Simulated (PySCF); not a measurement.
C4H9O, SMILES C(CCO)[CH2], multiplicity 2. Atoms are numbered in the order given.

```xyz
14

C     -1.9740     0.2942     0.9190
C     -1.4581    -0.3217    -0.3334
C      0.0303    -0.6813    -0.2873
C      0.9373     0.5378    -0.1702
O      2.3084     0.2048    -0.1852
H     -1.5938    -0.0338     1.8925
H     -2.8492     0.9491     0.9109
H     -1.6522     0.3463    -1.1940
H     -2.0317    -1.2468    -0.5631
H      0.2156    -1.3529     0.5746
H      0.3193    -1.2462    -1.1900
H      0.6617     1.1232     0.7332
H      0.7733     1.2038    -1.0351
H      2.4760    -0.3552     0.5839
```
Charge 0, spin multiplicity 2.

The structure is a stationary point at r2SCAN-D4/def2-SVP. The isomer is the one that the SMILES or the coordinates give; other isomers of the formula were not compared. Other conformers were not sampled.

Method: PBE0/pcH-1 (PySCF).

Unrestricted Kohn–Sham, ⟨S²⟩ = 0.755. Hyperfine tensors hold the contact and dipolar terms, without spin-orbit corrections.

Q: Estimate the hyperfine couplings. (An estimate is asked for; the answer gives what the named calculation found.)

A: 
| nucleus | A(iso) (MHz) | A(iso) (G) | dipolar principal values (MHz) |
|---|---|---|---|
| 13C no. 1 | 101.7 | 36.3 | -80.2, -79.4, 159.6 |
| 13C no. 2 | -37.6 | -13.4 | -2.0, 0.3, 1.7 |
| 13C no. 3 | 14.2 | 5.1 | -2.3, -1.6, 3.9 |
| 13C no. 4 | -0.8 | -0.3 | -1.6, -0.1, 1.7 |
| 17O no. 5 | -0.4 | -0.1 | -1.2, 0.5, 0.7 |
| 1H no. 6 | -68.3 | -24.4 | -37.8, -0.8, 38.6 |
| 1H no. 7 | -69.8 | -24.9 | -37.9, -0.8, 38.7 |
| 1H no. 8 | 37.4 | 13.3 | -5.0, -4.2, 9.2 |
| 1H no. 9 | 155.2 | 55.4 | -5.6, -2.9, 8.5 |
| 1H no. 10 | -2.2 | -0.8 | -2.9, -2.7, 5.6 |
| 1H no. 11 | -3.0 | -1.1 | -2.3, -1.5, 3.8 |
| 1H no. 12 | 3.7 | 1.3 | -5.1, -3.0, 8.1 |
| 1H no. 13 | 0.5 | 0.2 | -1.9, -1.6, 3.5 |
| 1H no. 14 | -0.1 | 0.0 | -0.9, -0.6, 1.5 |
